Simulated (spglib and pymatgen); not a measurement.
Space group I-42m (No. 121); a = b = 6.570 Å, c = 7.909 Å, α = β = γ = 90.00°

| atom | site | symmetry | x | y | z |
|---|---|---|---|---|---|
| Li | 4d | -4.. | 0.0000 | 0.5000 | 0.2500 |
| Ge | 2b | -42m | 0.0000 | 0.0000 | 0.5000 |
| Pb | 2a | -42m | 0.0000 | 0.0000 | 0.0000 |
| S | 8i | ..m | 0.1970 | 0.1970 | 0.3372 |

How many optical modes are there at Γ, of which symmetry, and which show in IR and Raman spectra?

Point group -42m, 8 atoms in the primitive cell, 24 modes. Γ = 2A1 + A2 + 2B1 + 5B2 + 7E. Acoustic: B2 + E. IR active: 4B2 + 6E. Raman active: 2A1 + 2B1 + 4B2 + 6E. Silent: A2. (Labels as in phonopy's character tables, standard setting.)

Which tensor components does the point group allow?


```
Property                                                                               Result
------------------------  -------------------------------------------------------------------
Point group                                                                              -42m
Centre of inversion                                                                        no
Chiral (Sohncke) group                                                                     no
Spontaneous polarisation                                                            forbidden
Dielectric tensor                                       2 independent; non-zero ε11, ε22, ε33
Piezoelectric tensor                                    2 independent; non-zero d14, d25, d36
Elastic tensor            6 independent; non-zero C11, C12, C13, C22, C23, C33, C44, C55, C66
```

(Cartesian frame: a along x, b in the xy plane; Voigt indices.)

Structure: Materials Project mp-19896, relaxed with DFT. (spglib and pymatgen; tolerance 0.01 Å.)
